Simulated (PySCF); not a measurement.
CF₃I, SMILES FC(I)(F)F.

Coordinates come from a r2SCAN-D4/def2-SVP optimisation. The def2 effective core potentials stand for the cores of I; spin–orbit coupling is left out.

Computed with PySCF with PBE/def2-TZVP.

Symmetry labels are those of the subgroup Cs that the program uses (full group C3v).

List the valence orbital energies around the gap with their symmetry. (The exact figures need the calculation; the answer reports its results.)


| orbital | symmetry | energy (eV) |
|---|---|---|
| HOMO−7 | A" | -11.92 |
| HOMO−6 | A' | -11.92 |
| HOMO−5 | A' | -11.01 |
| HOMO−4 | A" | -11.01 |
| HOMO−3 | A" | -10.31 |
| HOMO−2 | A' | -9.03 |
| HOMO−1 | A" | -6.97 |
| HOMO | A' | -6.97 |
| LUMO | A' | -2.83 |
| LUMO+1 | A' | 1.68 |
| LUMO+2 | A" | 1.68 |
| LUMO+3 | A' | 2.12 |
